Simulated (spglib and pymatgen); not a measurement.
Space group I4/mmm (No. 139); a = 4.025 Å, b = 4.025 Å, c = 9.699 Å, α = 90.00°, β = 90.00°, γ = 90.00°

| atom | site | symmetry | x | y | z |
|---|---|---|---|---|---|
| Ho | 2a | 4/mmm | 0.0000 | 0.0000 | 0.0000 |
| Ni | 4d | -4m2 | 0.0000 | 0.5000 | 0.2500 |
| Ge | 4e | 4mm | 0.0000 | 0.0000 | 0.3714 |

The cell is strained by +3 % along [100]; perpendicular directions and fractional coordinates are kept.

### Question
What space group results, and how do the sites split?

### Answer
Orthorhombic, point group mmm (order 8, from 16), Pearson symbol oI10. Geometry alone; nothing is said of energy. Sites in one of the equivalent settings:

Space group Immm (No. 71); a = 4.025 Å, b = 4.146 Å, c = 9.699 Å, α = 90.00°, β = 90.00°, γ = 90.00°

```csv
atom,site,symmetry,x,y,z
Ho,2a,mmm,0.0000,0.0000,0.0000
Ni,4j,mm2,0.0000,0.5000,0.2500
Ge,4i,mm2,0.0000,0.0000,0.3714
```

The structure is the DFT-relaxed one (GGA, GGA+U or r2SCAN) of Materials Project entry mp-4291. (spglib and pymatgen; tolerance 0.01 Å.)
